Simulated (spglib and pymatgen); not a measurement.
Space group P-42₁m (No. 113); a = b = 8.077 Å, c = 4.486 Å, α = β = γ = 90.00°

```json
[
 {"atom": "Ba", "site": "2a", "symmetry": "-4..", "x": "0.0000", "y": "0.0000", "z": "0.0000"},
 {"atom": "Te", "site": "4e", "symmetry": "..m", "x": "0.3006", "y": "0.1994", "z": "0.4925"},
 {"atom": "Te", "site": "2c", "symmetry": "2.mm", "x": "0.5000", "y": "0.0000", "z": "0.1281"}
]
```

Problem. Expand the sites to the full conventional cell.

Solution. 8 atoms, in fractional coordinates:

```csv
atom,x,y,z
Ba,0.0000,0.0000,0.0000
Ba,0.5000,0.5000,0.0000
Te,0.1994,0.6994,0.5075
Te,0.3006,0.1994,0.4925
Te,0.6994,0.8006,0.4925
Te,0.8006,0.3006,0.5075
Te,0.0000,0.5000,0.8719
Te,0.5000,0.0000,0.1281
```

Coordinates from mp-8234 of the Materials Project (computed, not measured). (spglib and pymatgen; tolerance 0.01 Å.)
